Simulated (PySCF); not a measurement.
Gas-phase reaction: GaBr₃ + 6 H = GaH₃ + 3 HBr

Method: PySCF energies plus ideal-gas RRHO corrections (1 bar). † marks an energy on the PBE0/def2-TZVP geometry and frequencies. MP2 freezes the core. Open shells (unrestricted): H (multiplicity 2); the rest are closed-shell singlets. Br, Ga: all electrons, no relativistic terms. GaH₃: computed as isolated molecules; such fragments, hydroxides, amides, oligomers or adducts are transient or little studied in the gas. MP2 isn't extrapolated to the basis-set limit.

PBE0/def2-SVP† gives ΔH°(298 K) = -907 kJ.

Q: What do MP2/def2-TZVPP†, ωB97M-V/def2-TZVP†, LDA/def2-TZVP† give?

A: MP2/def2-TZVPP†: -870 kJ; ωB97M-V/def2-TZVP†: -958 kJ; LDA/def2-TZVP†: -1035 kJ. For scale, ΔH°(298 K) is -907 kJ at this level, -958 kJ at ωB97M-V/def2-TZVP†, and runs from -1136 to -634 kJ over the 20 levels computed.
